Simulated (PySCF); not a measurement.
Gas-phase reaction: N₂H₂ + 3 SiHF + SiHF₃ ⇌ 2 HSiNH₂ + 2 SiF₃

Computed with PySCF and rigid-rotor harmonic-oscillator thermochemistry at 1 bar. † marks an energy on the PBE0/def2-TZVP geometry and frequencies; other levels use their own. MP2 and CCSD(T) freeze the core. Open shells (unrestricted): SiF₃ (multiplicity 2); the rest are closed-shell singlets. SiHF, HSiNH₂: computed as isolated molecules; such fragments, hydroxides, amides, oligomers or adducts are transient or little studied in the gas. MP2 isn't extrapolated to the basis-set limit; its ΔH°(298 K) is -306.0 kJ in def2-SVP and -349.6 kJ in def2-TZVPP. CCSD(T) isn't extrapolated to the basis-set limit; its ΔH°(298 K) is -248.2 kJ in def2-SVP and -297.0 kJ in def2-TZVPP. The harmonic model lacks anharmonicity and excited electronic states, which grow with temperature; levels with a mode under 35 cm⁻¹ are left out. Internal rotation in HSiNH₂ is treated as a harmonic vibration of one conformer, which makes the entropy rough.

| level | ΔE electronic, kJ | ΔH°(298 K), kJ | ΔS°(298 K), J/K | ΔG°(1000 K), kJ |
|---|---|---|---|---|
| CCSD(T)/def2-TZVPP† | -324 | -297 | -157 | -146 |
| MP2/def2-TZVPP† | -377 | -350 | -157 | -198 |
| PBE0/def2-SVP† | -348 | -320 | -157 | -169 |
| PBE0/def2-TZVP | -371 | -344 | -157 | -193 |
| ωB97X-V/def2-TZVP† | -328 | -301 | -157 | -150 |
ΔH° is lowest at MP2/def2-TZVPP† and highest at CCSD(T)/def2-TZVPP†. No reference value is set beside these.
